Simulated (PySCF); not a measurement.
Gas-phase reaction: SiH₂Cl + CH₃SiCl₃ + C₃H₇ (n-propyl) → 2 (CH₃)₂SiCl₂

Method: PySCF energies (xtb for GFN2) plus ideal-gas RRHO corrections (1 bar). † marks an energy on the PBE0/def2-TZVP geometry and frequencies; other levels use their own. CCSD(T) freezes the core. 6-31G* has spherical d functions here. Open shells (unrestricted): SiH₂Cl (multiplicity 2), C₃H₇ (n-propyl) (multiplicity 2); the rest are closed-shell singlets. GFN2 has no spin-polarisation term. B3LYP is the form with VWN-RPA correlation. SiH₂Cl: computed as isolated molecules; such fragments, hydroxides, amides, oligomers or adducts are transient or little studied in the gas. CCSD(T) isn't extrapolated to the basis-set limit. Warning, point group unlike the PBE0 one: C₃H₇ (n-propyl) (GFN2-xTB).

```json
[
 {"level": "B3LYP/6-31G*", "ΔH°(298 K), kJ": "[?]"},
 {"level": "B3LYP/def2-TZVP†", "ΔH°(298 K), kJ": "-446"},
 {"level": "CCSD(T)/def2-SVP†", "ΔH°(298 K), kJ": "-446"},
 {"level": "GFN2-xTB", "ΔH°(298 K), kJ": "[?]"},
 {"level": "ωB97M-V/def2-TZVP†", "ΔH°(298 K), kJ": "-497"}
]
```

### Question
Complete the blanks.

### Answer

- B3LYP/6-31G*, ΔH°(298 K), kJ: -445
- GFN2-xTB, ΔH°(298 K), kJ: -355
